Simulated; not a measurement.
A self-consistent single point of MgH₂ (Cmm2, 6 atoms in the cell) with the unnamed code.

Computed with PBE (plane waves, PAW; the unnamed code).

The change in words: lattice scaled by 0.98; basis.ecutwfc: 420 eV → 1010 eV. Reference geometry:
```yaml
crystal:
  lattice:
    - [4.53356, 0.00000, 0.00000]
    - [0.00000, 4.53356, 0.00000]
    - [0.00000, 0.00000, 3.02906]
  atoms:
    - { symbol: Mg, position: [0.00000, 0.00000, 0.01651] }
    - { symbol: Mg, position: [0.50000, 0.50000, 0.50000] }
    - { symbol: H, position: [0.30400, 0.30400, 0.00000] }
    - { symbol: H, position: [0.80400, 0.19600, 0.50000] }
    - { symbol: H, position: [0.19600, 0.80400, 0.50000] }
    - { symbol: H, position: [0.69600, 0.69600, 0.00000] }
```

Reference input (self-consistent single point, DFT, PBE, plane waves, default PAW files): basis.ecutwfc = 420 eV; kpoints.mp_grid.grid = 6 6 8; hamiltonian.xc = pbe; hamiltonian.pseudopotentials = {kind: paw} (the program's default PAW files); scf.occupations.method = fermi_dirac; scf.occupations.width = 0.01 eV. This run's input differs from it in these lines:

Input for the unnamed code:
```diff
@@ -2,5 +2,5 @@
   lattice:
-    - [4.53356000, 0.00000000, 0.00000000]
-    - [0.00000000, 4.53356000, 0.00000000]
-    - [0.00000000, 0.00000000, 3.02906000]
+    - [4.44288900, 0.00000000, 0.00000000]
+    - [0.00000000, 4.44288900, 0.00000000]
+    - [0.00000000, 0.00000000, 2.96847900]
   atoms:
@@ -13,3 +13,3 @@
 basis:
-  ecutwfc: 420.0
+  ecutwfc: 1010.0
 kpoints:
```

Output, abridged:

```
SCF iter   1: F=—  HF=-3912.163813 eV  |F-HF|=—  |Δ(HF+E_count)|=         —  Δρ=5.58e-4  dr2=3.75e-5  ethr=1.77e-3  ⟨swp⟩=6.0  Hψ=5994  notcnv=0
all-band conjugate gradients solve this SCF's bands
preconditioner: auto → none
SCF iter   2: F=—  HF=-3912.163698 eV  |F-HF|=—  |Δ(HF+E_count)|=   1.15e-4  Δρ=3.07e-4  dr2=9.38e-6  ethr=1.56e-7  ⟨swp⟩=2.5  Hψ=2739  notcnv=0  defer=101
   [... lines left out ...]
SCF iter   4: F=—  HF=-3912.163744 eV  |F-HF|=—  |Δ(HF+E_count)|=   1.06e-5  Δρ=2.13e-5  dr2=8.61e-8  ethr=5.64e-9  ⟨swp⟩=2.0  Hψ=1704  notcnv=0  defer=101
iter 5 did not close the SCF: its close was put off for the readings that it lacked (scf_convergence_deferred on its scf_iter line)
SCF iter   5: F=-3912.163744 eV  HF=-3912.163744 eV  |F-HF|=4.00e-9  |Δ(HF+E_count)|=   4.08e-8  Δρ=3.28e-6  dr2=2.60e-9  ethr=3.59e-10  ⟨swp⟩=2.0  Hψ=1834  notcnv=0  defer=101
SCF iter   6: F=-3912.163744 eV  HF=-3912.163744 eV  |F-HF|=6.10e-10  |Δ(HF+E_count)|=   1.95e-9  Δρ=1.13e-6  dr2=4.21e-10  ethr=1.08e-11  ⟨swp⟩=4.3  Hψ=4281  notcnv=0
SCF 1 converged in 6 iterations: F = -3912.163744 eV  dr2 = 4.21e-10
Free energy (F): -3912.163744 eV
Internal energy: -3912.163744 eV  (E = F + TS)
E sigma→0 (E₀):  -3912.163744 eV
Fermi energy:    4.087570 eV
--- Forces (eV/Å), atoms counted from 1 ---
  atom   1  Mg     0.00000000     0.00000000    -0.28472246
  atom   2  Mg     0.00000000    -0.00000000     0.00586615
  atom   3  H      0.00013034     0.00013034     0.00669445
  atom   4  H     -0.00796161     0.00796161     0.13273375
  atom   5  H      0.00796161    -0.00796161     0.13273375
  atom   6  H     -0.00013034    -0.00013034     0.00669445
--- Stress (GPa, compression-positive) ---
        2.415049      -0.045292      -0.000000
       -0.045292       2.415049      -0.000000
       -0.000000      -0.000000       3.204857
  P = ⅓ Tr σ = 2.6783 GPa (26.783 kbar)
  The stress holds the Pulay correction. Without it, at fixed plane waves, as pw.x and ABINIT print it: P = 2.6779 GPa
```

The run converged in 6 iterations. Against the reference run the free energy goes up by 2.4 meV/atom, the pressure goes from -0.62 to 2.68 GPa, the largest force goes from 0.237 to 0.285 eV/Å and the gap on the mesh goes from 3.771 to 3.897 eV.

The starting cell has typed, rounded lattice constants, without a prior relaxation at this level. Its lattice was rescaled by up to half a per cent. One atom was moved a little off its site on purpose. For this run, on top of that: lattice scaled by 0.98. The unnamed code's pressure includes its estimate of the finite-basis (Pulay) stress.
